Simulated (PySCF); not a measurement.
Gas-phase reaction: 2 SiHF₃ + 3 HCl = SiHCl + SiCl₂F₂ + 4 HF

Energies from PySCF, thermal terms from the rigid-rotor harmonic-oscillator model, ideal gas at 1 bar. † marks an energy on the PBE0/def2-TZVP geometry and frequencies; other levels use their own. MP2 and CCSD(T) freeze the core. 6-31G* has spherical d functions here. All species are closed-shell singlets. B3LYP is the form with VWN-RPA correlation. SiHCl: computed as isolated molecules; such fragments, hydroxides, amides, oligomers or adducts are transient or little studied in the gas. MP2 isn't extrapolated to the basis-set limit. CCSD(T) isn't extrapolated to the basis-set limit.

```tsv
level	ΔH°(298 K), kJ
B3LYP/6-31G*	632
BLYP/def2-TZVP†	(withheld)
CCSD(T)/def2-SVP†	494
HF/def2-TZVP†	(withheld)
MP2/def2-SVP†	510
MP2/def2-TZVPP†	(withheld)
PBE/def2-SVP	(withheld)
PBE0/def2-SVP†	490
LDA/def2-TZVP†	524
```

Question: Some entries are withheld; supply them.

Answer: 
- BLYP/def2-TZVP†, ΔH°(298 K), kJ: 518
- HF/def2-TZVP†, ΔH°(298 K), kJ: 576
- MP2/def2-TZVPP†, ΔH°(298 K), kJ: 520
- PBE/def2-SVP, ΔH°(298 K), kJ: 506
